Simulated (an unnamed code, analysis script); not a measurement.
## Easy axis and orbital moments of EuO: cost of one run

unnamed code; unnamed-code DFT, two collinear spin channels, from typed moments; PBEsol+U, PAW set soft_1; PAW set soft_1. The cell holds 4 atoms.

Contents of input.yaml:

```yaml
crystal:
  lattice:
    - [0.0, 2.57195, 2.57195]
    - [5.1439, 0.0, 5.1439]
    - [5.1439, 2.57195, 2.57195]
  atoms:
    - { symbol: Eu, position: [0.0, 0.0, 0.0], spin: 7.0 }
    - { symbol: Eu, position: [0.0, 0.5, 0.0], spin: -7.0 }
    - { symbol: O, position: [0.5, 0.0, 0.5] }
    - { symbol: O, position: [0.5, 0.5, 0.5] }
magnetization:
  spin_polarized: true
kpoints:
  mp_grid: { grid: [10, 5, 10] }
hamiltonian:
  xc: pbesol
  hubbard:
    projectors: ortho-atomic
    sites: [{ species: Eu, l: f, u_eff: 6.0 }]
  pseudopotentials: { kind: paw, paw: { folder: soft_1 }, xc_functional: pbe }
scf:
  occupations: { method: fermi_dirac, width: 0.05 }
  max_iter: 120
  convergence: { dr2_threshold: 1.0e-08 }
```

On the command line:

```bash
dft run input.yaml --threads 1 --pin off --max-ram 2560MiB --backend cpu --events-out ev --progress --plain --runs-dir out
```

The cutoff in use is 420 eV. For reference, a run of the same kind (2 atoms, 47 k-points, 22 bands, 645 plane waves and two spins; 14 SCF cycles) took 11 s and 0.39 GiB on the same hardware.

What time and memory should one allow on 1 thread of Arm Neoverse V1, shared host?

A cutoff of 420 eV is a sphere of radius 10.5 Å⁻¹, so a cell of 68 Å³ holds about V·G³/6π² = 1,330 plane waves. Symmetry cuts the 10×5×10 mesh from 500 to 63 points. The run has 63 k-points, 39 bands, 1,297 plane waves and two spins. Taking the work of a cycle as k-points × spins × bands × plane waves, that is 4.8 times the reference, or 52 s at the reference's 14 cycles. The run needed 16 SCF cycles, which makes it about 59 s. One copy of the wavefunctions takes 0.095 GiB at 16 bytes a coefficient, against 0.02 GiB in the reference; grids, projectors and work arrays come on top. Measured: about 60 s, with a peak of 0.6 GiB. The estimate holds within 25 %.

[Logs and program files are shortened in this print: banners, set-up blocks, solver, clock and traceback lines can be left out without a mark of their own.]

[Logs are printed without paths, hosts, clocks, repeated set-up lines and the standing remarks that a program may print on its own settings, such as how far it seeks lower states.]

[Hosts, paths, dates, database ids (printed as entryN), source tags and the programs' standing remarks are cut or masked in the printed files.]
